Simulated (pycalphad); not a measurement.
Computed with pycalphad from the COST 507 light-alloy database (1999), at 1 atm. No gas phase is included, though pure Mg would boil below 1377 °C. These are 1990s assessments: newer ones move some temperatures and phases. Diffusion is slow at the low end, where real alloys seldom reach equilibrium.

Molar enthalpy of Al-6.6Mg-1.75Mn (at.%) in equilibrium (SER reference):

```tsv
T (°C)	H (kJ/mol)	phases
1377	50.15	LIQUID
1297	47.57	LIQUID
1217	44.99	LIQUID
1137	42.42	LIQUID
1057	39.85	LIQUID
977	37.28	LIQUID
897	34.71	LIQUID
817	32.15	LIQUID
777	30.86	LIQUID
737	29.58	LIQUID
657	25.55	LIQUID + AL6MN
577	15.00	FCC_A1 + LIQUID + AL6MN
537	12.62	FCC_A1 + AL6MN
497	11.36	FCC_A1 + AL6MN
417	8.95	FCC_A1 + AL6MN
337	6.64	FCC_A1 + AL6MN
257	4.21	FCC_A1 + AL6MN + ALMG_BETA
177	1.79	FCC_A1 + AL6MN + ALMG_BETA
97	-0.49	FCC_A1 + AL12MN + ALMG_BETA
```

Cooling from 737 °C to 537 °C, across the freezing range, releases 17.0 kJ/mol, or 622 J/g. The slope is 32 J/(mol K) in the liquid and 31 J/(mol K) just below the solidus, where it includes any heat of precipitation. Liquidus 714 °C, solidus 551 °C. Changes were sought between steps of 40 K, so a narrower field can be missed.

Database names, with the compositions (at.%) that they take in these runs: AL6MN: Al 86 Mn 14; ALMG_BETA: Al 61 Mg 39; AL12MN: Al 92 Mn 8. FCC_A1 is fcc.
